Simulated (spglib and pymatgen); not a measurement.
Space group Fm-3m (No. 225); a = b = c = 7.7525 Å, α = β = γ = 90.00°

| atom | site | symmetry | x | y | z |
|---|---|---|---|---|---|
| Na | 8c | -43m | 0.2500 | 0.2500 | 0.2500 |
| Na | 4b | m-3m | 0.5000 | 0.5000 | 0.5000 |
| Cd | 4a | m-3m | 0.0000 | 0.0000 | 0.0000 |

The cell is strained by +3 % along [100]; perpendicular directions and fractional coordinates are kept.

Q: What space group results, and how do the sites split?

A: Tetragonal, point group 4/mmm (order 16, from 48), Pearson symbol tI8. (No energy is implied.) Sites in one of the equivalent settings:

Space group I4/mmm (No. 139); a = b = 5.4818 Å, c = 7.9851 Å, α = β = γ = 90.00°

```csv
atom,site,symmetry,x,y,z
Na,4d,-4m2,0.0000,0.5000,0.2500
Na,2b,4/mmm,0.0000,0.0000,0.5000
Cd,2a,4/mmm,0.0000,0.0000,0.0000
```

Coordinates from mp-1186024 of the Materials Project (computed, not measured). Worked out with spglib and pymatgen to 0.01 Å.
